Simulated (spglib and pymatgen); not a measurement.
**Lu3Ga9Pd2 structure problem**

```yaml
crystal:
  lattice:
    - [-2.13476, 4.73039, 6.20559]
    - [2.13476, -4.73039, 6.20559]
    - [2.13476, 4.73039, -6.20559]
  atoms:
    - { symbol: Lu, position: [0.50000, 0.50000, 0.00000] }
    - { symbol: Lu, position: [0.20023, 0.20023, 0.00000] }
    - { symbol: Lu, position: [0.79977, 0.79977, 0.00000] }
    - { symbol: Ga, position: [0.64579, 0.36318, 0.28261] }
    - { symbol: Ga, position: [0.35421, 0.63682, 0.71739] }
    - { symbol: Ga, position: [0.08057, 0.36318, 0.71739] }
    - { symbol: Ga, position: [0.91943, 0.63682, 0.28261] }
    - { symbol: Ga, position: [0.52281, 0.15506, 0.36775] }
    - { symbol: Ga, position: [0.47719, 0.84494, 0.63225] }
    - { symbol: Ga, position: [0.78731, 0.15506, 0.63225] }
    - { symbol: Ga, position: [0.21269, 0.84494, 0.36775] }
    - { symbol: Ga, position: [0.00000, 0.50000, 0.50000] }
    - { symbol: Pd, position: [0.18100, 0.00000, 0.18100] }
    - { symbol: Pd, position: [0.81900, 0.00000, 0.81900] }
```

Compute the reciprocal basis b1, b2, b3 (a_i·b_j = 2π δ_ij).

rows in 1/Å:
```
0.0000  0.6641  0.5063
1.4716  0.0000  0.5063
1.4716  0.6641  0.0000
```

Zone volume 0.9896 Å⁻³.

Reduce the Γ-centred 6×6×6 Monkhorst–Pack mesh by symmetry and time reversal: how many points are left?

46 of 216.

Which high-symmetry points and path would a band plot use?

One answer among several that fit: the path of Hinuma et al. (seekpath, lattice type oI1): Γ–X, X–F_2, Σ_0–Γ, Γ–Y_0, U_0–X, Γ–R, R–W, W–S, S–Γ, Γ–T, T–W.

```tsv
point	k1	k2	k3
Γ	0.0000	0.0000	0.0000
X	0.5000	0.5000	-0.5000
F_2	0.2796	0.7204	-0.2796
Σ_0	-0.2796	0.2796	0.2796
Y_0	0.3953	-0.3953	0.3953
U_0	0.6047	0.3953	-0.3953
R	0.0000	0.5000	0.0000
W	0.2500	0.2500	0.2500
S	0.5000	0.0000	0.0000
T	0.0000	0.0000	0.5000
```

The structure is the DFT-relaxed one (GGA, GGA+U or r2SCAN) of Materials Project entry mp-1104225. Analysis: spglib and pymatgen, 0.01 Å.
